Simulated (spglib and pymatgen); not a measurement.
Simulated powder pattern, Cu Kα, λ = 1.54184 Å (kinematic, ideal powder, no thermal factors, no anomalous dispersion; the 14 strongest lines at most, above 1 %, up to 2θ = 90°):

```json
[
 {"2θ (°)": "17.36", "I/Imax (%)": "45"},
 {"2θ (°)": "18.82", "I/Imax (%)": "70"},
 {"2θ (°)": "22.34", "I/Imax (%)": "33"},
 {"2θ (°)": "23.16", "I/Imax (%)": "37"},
 {"2θ (°)": "23.53", "I/Imax (%)": "97"},
 {"2θ (°)": "23.72", "I/Imax (%)": "66"},
 {"2θ (°)": "23.72", "I/Imax (%)": "44"},
 {"2θ (°)": "25.37", "I/Imax (%)": "100"},
 {"2θ (°)": "27.46", "I/Imax (%)": "41"},
 {"2θ (°)": "27.58", "I/Imax (%)": "29"},
 {"2θ (°)": "27.67", "I/Imax (%)": "30"},
 {"2θ (°)": "30.39", "I/Imax (%)": "38"},
 {"2θ (°)": "33.80", "I/Imax (%)": "31"},
 {"2θ (°)": "37.18", "I/Imax (%)": "45"}
]
```

### Question
Which structure gives this pattern?
A. K2Ni(NO3)4, Cc (No. 9), a = 17.0777 Å, b = 7.1936 Å, c = 9.2376 Å, α = γ = 90.00°, β = 98.05°
B. CsMoN3O11, C2 (No. 5), a = 12.9414 Å, b = 8.2851 Å, c = 9.9766 Å, α = γ = 90.00°, β = 114.44°
C. Cs2Ni(NO3)4, P-1 (No. 2), a = 6.5104 Å, b = 7.8919 Å, c = 13.5162 Å, α = 87.66°, β = 77.71°, γ = 71.96°

### Answer
C, Cs2Ni(NO3)4, P-1 (No. 2), a = 6.5104 Å, b = 7.8919 Å, c = 13.5162 Å, α = 87.66°, β = 77.71°, γ = 71.96°

Other candidates: K2Ni(NO3)4, DFT-relaxed, Materials Project mp-556059; CsMoN3O11, DFT-relaxed, Materials Project mp-1200253.

The structure is the DFT-relaxed one (GGA, GGA+U or r2SCAN) of Materials Project entry mp-557503. (spglib and pymatgen; tolerance 0.01 Å.)
